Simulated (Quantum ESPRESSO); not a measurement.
**Cs₂NaYI₆: field gradients at the nuclei**

```yaml
crystal:
  lattice:
    - [0.00000, 6.19831, 6.19831]
    - [6.19831, 0.00000, 6.19831]
    - [6.19831, 6.19831, 0.00000]
  atoms:
    - { symbol: Cs, position: [0.75000, 0.75000, 0.75000] }
    - { symbol: Cs, position: [0.25000, 0.25000, 0.25000] }
    - { symbol: Na, position: [0.50000, 0.50000, 0.50000] }
    - { symbol: Y, position: [0.00000, 0.00000, 0.00000] }
    - { symbol: I, position: [0.75579, 0.24421, 0.24421] }
    - { symbol: I, position: [0.24421, 0.75579, 0.75579] }
    - { symbol: I, position: [0.24421, 0.75579, 0.24421] }
    - { symbol: I, position: [0.75579, 0.24421, 0.75579] }
    - { symbol: I, position: [0.24421, 0.24421, 0.75579] }
    - { symbol: I, position: [0.75579, 0.75579, 0.24421] }
```
The cell comes from the Materials Project (a computed structure). It is Cs2NaYI6 in Fm-3m; whether this form has been observed was not checked. Stability against distortions was not tested. The run has no spin polarisation.

Computed: field gradients by PBE PAW (JTH datasets; density from pw.x of a modified build of Quantum ESPRESSO, gradients reconstructed from it by a script), 30 Ha, k-mesh 3×3×3 through Γ.

```csv
site,site symmetry,Vzz (10²¹ V/m²),η_Q,∣C_Q∣ (MHz)
"Cs (atoms 1, 2)",-43m,0,–,0 (¹³³Cs)
Na (atom 3),m-3m,0,–,0 (²³Na)
Y (atom 4),m-3m,0,–,–
"I (atoms 5, 6, 7, 8, 9, 10)",4mm,17.30,0.00,291 (¹²⁷I)
```

Quadrupole moments taken as inputs (sizes, barn, from the tables of PySCF and pymatgen): ¹³³Cs 0.00343, ²³Na 0.104, ¹²⁷I 0.696.

Convention: |Vzz| is the largest principal value, η_Q = (Vxx − Vyy)/Vzz, |C_Q| = |eQVzz/h|. Cores are frozen. I had no test against all-electron runs. Spin–orbit coupling is left out, a limit on I.
